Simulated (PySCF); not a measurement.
A run for PySCF: D3(BJ) and D4 dispersion corrections on CH3FOPb (SMILES C[O][Pb][F]), a point of a torsion scan.

```python
from pyscf import gto
from pyscf.dispersion import dftd3, dftd4

mol = gto.M(
    atom='''
    C    -1.06476515   -0.09110027    0.11184964
    O     0.08575238    0.67591151    0.00500368
    Pb    2.09508756    0.99785073   -0.16589499
    F     3.08292383   -0.61989344    0.78525253
    H    -1.48547129   -0.26714973   -0.88537820
    H    -1.81072813    0.44492666    0.71081492
    H    -0.86433385   -1.05853243    0.58562544
    ''',
    basis='def2-svp',
    charge=0, spin=0, verbose=0, max_memory=1800)
d3, d4 = {}, {}
for xc in ['hf', 'pbe', 'blyp', 'revpbe', 'tpss', 'r2scan', 'b3lyp', 'pbe0', 'bhlyp', 'camb3lyp', 'b2plyp']:
    d3[xc] = float(dftd3.DFTD3Dispersion(mol, xc=xc, version='d3bj', atm=False).get_dispersion()['energy'])
    print(f'D3(BJ) {xc:10s} {d3[xc]:14.8f} Eh')
for xc in ['hf', 'pbe', 'blyp', 'revpbe', 'tpss', 'r2scan', 'b3lyp', 'pbe0', 'bhlyp', 'camb3lyp', 'b2plyp']:
    d4[xc] = float(dftd4.DFTD4Dispersion(mol, xc={'camb3lyp': 'cam-b3lyp'}.get(xc, xc), atm=True).get_dispersion()['energy'])
    print(f'D4     {xc:10s} {d4[xc]:14.8f} Eh')
```

Output:

```
D3(BJ) hf            -0.03209649 Eh
D3(BJ) pbe           -0.00388420 Eh
D3(BJ) blyp          -0.00872460 Eh
D3(BJ) revpbe        -0.00947164 Eh
D3(BJ) tpss          -0.00507718 Eh
D3(BJ) r2scan        -0.00110293 Eh
D3(BJ) b3lyp         -0.00723134 Eh
D3(BJ) pbe0          -0.00353928 Eh
D3(BJ) bhlyp         -0.00604695 Eh
D3(BJ) camb3lyp      -0.00352351 Eh
D3(BJ) b2plyp        -0.00362594 Eh
D4     hf            -0.01513486 Eh
D4     pbe           -0.00438878 Eh
D4     blyp          -0.00954359 Eh
D4     revpbe        -0.01268356 Eh
D4     tpss          -0.00590289 Eh
D4     r2scan        -0.00102959 Eh
D4     b3lyp         -0.00715107 Eh
D4     pbe0          -0.00373224 Eh
D4     bhlyp         -0.00596388 Eh
D4     camb3lyp      -0.00384720 Eh
D4     b2plyp        -0.00305292 Eh
```

The run finished.

Cost: about 0.020 core-seconds (a rough figure).
